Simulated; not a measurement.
A user runs the unnamed code on Cd2Os (P1, 6 atoms in the cell) and asks whether the run is sound. The aim is a self-consistent single point with DFT, PBE, plane waves, default PAW files.

Cell that was meant: a = 6.0080 Å, b = 6.0080 Å, c = 6.0080 Å, α = 60.00°, β = 60.00°, γ = 60.00°.

Part of the input:

```yaml
# Cd2Os
crystal:
  lattice:
    - [0.000000, 2.248101, 2.248101]
    - [2.248101, 0.000000, 2.248101]
    - [2.248101, 2.248101, 0.000000]
  atoms:
    - { symbol: Cd, position: [0.126956, 0.126674, 0.119968] }
    - { symbol: Cd, position: [0.617858, 0.121327, 0.128971] }
```

Output (repeated stretches shortened):

```
WARN basis.ecutwfc = 420 eV, the default
WARN dft: RAYON_NUM_THREADS=1 ignored (pool sized by the plan → 1); use --threads N
   [... lines left out ...]
Symmetry: 1 space group operations
Space group: P1 (ITA 1), of the structure as read, at distance tolerance 2.8e-5 Å
k-points: 36 of 64 (time reversal used)
Initial density: superposition of atomic densities (neutral atoms: chi_scale 0, normalization atom), corrected by the library's trained network
Initial wavefunctions: pseudopotential atomic-orbital guess
Eigensolver: davidson
Functional: x = pbe(κ = 0.804, μ = 0.2195149727645171), c = pbe(β = 0.06672455060314922)
SCF iter   1: F=—  HF=-55279.000432 eV  |F-HF|=—  |Δ(HF+E_count)|=         —  Δρ=8.71e-1  dr2=2.18e2  ethr=1.77e-3  ⟨swp⟩=9.9  Hψ=14009  notcnv=0  defer=95
all-band conjugate gradients solve this SCF's bands
preconditioner: auto → none
SCF iter   2: F=—  HF=-55237.983256 eV  |F-HF|=—  |Δ(HF+E_count)|=    4.10e1  Δρ=3.26e-1  dr2=3.00e1  ethr=1.77e-3  ⟨swp⟩=5.8  Hψ=7729  notcnv=0  defer=199
   [... lines left out ...]
SCF iter   8: F=—  HF=-55227.392524 eV  |F-HF|=—  |Δ(HF+E_count)|=   2.86e-5  Δρ=1.49e-4  dr2=5.22e-6  ethr=7.82e-8  ⟨swp⟩=2.1  Hψ=3651  notcnv=0  defer=191
SCF iter   9: F=—  HF=-55227.392522 eV  |F-HF|=—  |Δ(HF+E_count)|=   1.69e-6  Δρ=5.23e-5  dr2=5.76e-7  ethr=4.66e-9  ⟨swp⟩=2.0  Hψ=3449  notcnv=0  defer=191
SCF iter  10: F=-55227.392522 eV  HF=-55227.392522 eV  |F-HF|=4.10e-9  |Δ(HF+E_count)|=   2.34e-7  Δρ=6.80e-6  dr2=6.76e-9  ethr=8.93e-11  ⟨swp⟩=15.7  Hψ=14422  notcnv=0
SCF 1 converged in 10 iterations: F = -55227.392522 eV  dr2 = 6.76e-9
Free energy (F): -55227.392522 eV
Internal energy: -55227.377030 eV  (E = F + TS)
E sigma→0 (E₀):  -55227.384776 eV
Entropy (-TS):   -0.015491 eV (-2.582 meV/atom)
Fermi energy:    104.072116 eV
--- Forces (eV/Å), atoms counted from 1 ---
  atom   1  Cd    23.33911467     1.99649134    -5.45404356
  atom   2  Cd    -3.39570677    10.94183572    12.77903707
  atom   3  Cd    -2.10397181    11.37185100   -20.52711100
  atom   4  Cd    -9.67321944   -31.38236746    10.42116246
  atom   5  Os    -0.46990833     5.96430817     2.83472777
  atom   6  Os    -7.69628918     1.10792656    -0.05381377
--- Stress (GPa, compression-positive) ---
     8524.361013       9.173953       3.466634
        9.173953    8538.964561     -10.938815
        3.466637     -10.938822    8528.319669
  P = ⅓ Tr σ = 8530.5484 GPa (85305.484 kbar)
  The stress holds the Pulay correction. Without it, at fixed plane waves, as pw.x and ABINIT print it: P = 8507.7433 GPa
```

Question: Can these results be used? Check the input.

Answer: The run is not sound. The fault is this: lattice multiplied by the bohr radius once too often. Bohr and ångström differ by a factor of 1.89; the cell that the program reads is then far too large or far too small. To fix it, give the lengths in the unit that the key or card expects. The run converged in 10 iterations without an error; against the sound input the free energy goes up by 91.6 eV/atom, the pressure goes from -16.69 to 8531 GPa and the largest force goes from 0.259 to 34.45 eV/Å.

An input that runs soundly differs in these lines (not the only fix; some lines may just follow from the change or write a value another way):
```diff
-    - [0.000000, 2.248101, 2.248101]
-    - [2.248101, 0.000000, 2.248101]
-    - [2.248101, 2.248101, 0.000000]
+    - [0.000000, 4.248296, 4.248296]
+    - [4.248296, 0.000000, 4.248296]
+    - [4.248296, 4.248296, 0.000000]
```

With that input, the run converged in 7 iterations: free energy E − TS (on the zero of these files) -55777.2795 eV; Fermi level (on the code's own zero) 11.38 eV; pressure -16.69 GPa; largest force (vector length) 0.259 eV/Å (DFT, PBE, plane waves, default PAW files).

On the sound input: the starting cell was generated: these elements placed on a structure prototype, without a prior relaxation; it need not be a known phase or ordering of this composition. Its atoms were displaced at random. Spin polarisation is off. With a pressure of about -17 GPa the cell is away from its equilibrium volume at this level. The unnamed code's pressure includes its estimate of the finite-basis (Pulay) stress.

Keys are those of the unnamed code.
